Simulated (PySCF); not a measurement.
Gas-phase reaction: GeF4 + SF6 = GeS + 5 F2

Computed with PySCF and rigid-rotor harmonic-oscillator thermochemistry at 1 bar. † marks an energy on the PBE0/def2-TZVP geometry and frequencies; other levels use their own. MP2 and CCSD(T) freeze the core. 6-31G* has spherical d functions here. All species are closed-shell singlets. B3LYP is the form with VWN-RPA correlation. Ge: all electrons, no relativistic terms. MP2 isn't extrapolated to the basis-set limit. CCSD(T) isn't extrapolated to the basis-set limit. Warning, large T1 diagnostic: GeS (CCSD(T)/def2-SVP†).

```
level                ΔH°(298 K), kJ
-------------------  --------------
B3LYP/6-31G*                   2282
BLYP/def2-TZVP†                2258
CCSD(T)/def2-SVP†               ___
CCSD(T)/def2-TZVPP†             ___
HF/def2-TZVP†                  2691
MP2/def2-TZVPP†                2686
PBE/def2-TZVP†                 2377
PBE0/def2-TZVP                  ___
ωB97X-V/def2-TZVP†              ___
```

Task: Some entries are withheld; supply them.

Result: 
- CCSD(T)/def2-SVP†, ΔH°(298 K), kJ: 2272
- CCSD(T)/def2-TZVPP†, ΔH°(298 K), kJ: 2514
- PBE0/def2-TZVP, ΔH°(298 K), kJ: 2531
- ωB97X-V/def2-TZVP†, ΔH°(298 K), kJ: 2563
